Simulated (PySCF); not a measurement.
Gas-phase reaction: 2 (CH3)2Si + C2H6 ⇌ 2 SiH3 + 2 C3H6 (propylene)

Energies from PySCF, thermal terms from the rigid-rotor harmonic-oscillator model, ideal gas at 1 bar. † marks an energy on the PBE0/def2-TZVP geometry and frequencies; other levels use their own. MP2 freezes the core. Open shells (unrestricted): SiH3 (multiplicity 2); the rest are closed-shell singlets. No R ln 2 is added for the mirror-image form of (CH3)2Si. (CH3)2Si: computed as isolated molecules; such fragments, hydroxides, amides, oligomers or adducts are transient or little studied in the gas. MP2 isn't extrapolated to the basis-set limit; its ΔH°(298 K) is 180.3 kJ in def2-SVP and 217.2 kJ in def2-TZVPP. The harmonic model lacks anharmonicity and excited electronic states, which grow with temperature; levels with a mode under 35 cm⁻¹ are left out. Internal rotation in (CH3)2Si, C2H6, C3H6 (propylene) is treated as a harmonic vibration of one conformer, which makes the entropy rough.

ΔH° and ΔS° at 298 K: BLYP/def2-TZVP† 181 kJ, 141 J/K; M06-2X/def2-TZVP† 232 kJ, 141 J/K; MP2/def2-TZVPP† 217 kJ, 141 J/K; PBE0/def2-SVP† 205 kJ, 141 J/K; PBE0/def2-TZVP 212 kJ, 141 J/K.

Task: With the heat capacities included, give log10 K (1 bar) at 500, 1000, 1200, 1800, 2000 K from BLYP/def2-TZVP†, M06-2X/def2-TZVP†, MP2/def2-TZVPP†, PBE0/def2-SVP†, PBE0/def2-TZVP.

Result: 
```
T (K)  BLYP/def2-TZVP†  M06-2X/def2-TZVP†  MP2/def2-TZVPP†  PBE0/def2-SVP†  PBE0/def2-TZVP
-----  ---------------  -----------------  ---------------  --------------  --------------
500              -11.6              -16.9            -15.4           -14.1           -14.8
1000              -2.3               -5.0             -4.2            -3.6            -3.9
1200              -0.8               -3.0             -2.4            -1.8            -2.1
1800               1.7                0.3              0.7             1.0             0.8
2000               2.2                0.9              1.3             1.6             1.4
```
